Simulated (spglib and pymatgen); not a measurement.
**SmSnAu in P6₃/mmc**

Space group P6₃/mmc (No. 194); a = 4.7364 Å, b = 4.7364 Å, c = 7.7381 Å, α = 90.00°, β = 90.00°, γ = 120.00°

```
atom  site  symmetry       x       y       z
----  ----  --------  ------  ------  ------
Sm      2a      -3m.  0.0000  0.0000  0.0000
Sn      2c      -6m2  0.3333  0.6667  0.2500
Au      2d      -6m2  0.6667  0.3333  0.2500
```

Problem. Do the factor-group analysis of the Γ-point phonons.

Solution. Point group 6/mmm, 6 atoms in the primitive cell, 18 modes. Γ = 2B1g + 2E2g + 3A2u + B2u + 3E1u + E2u. Acoustic: A2u + E1u. IR active: 2A2u + 2E1u. Raman active: 2E2g. Silent: 2B1g + B2u + E2u. (Labels as in phonopy's character tables, standard setting.)

Structure: Materials Project mp-1077233, relaxed with DFT. Worked out with spglib and pymatgen to 0.01 Å.
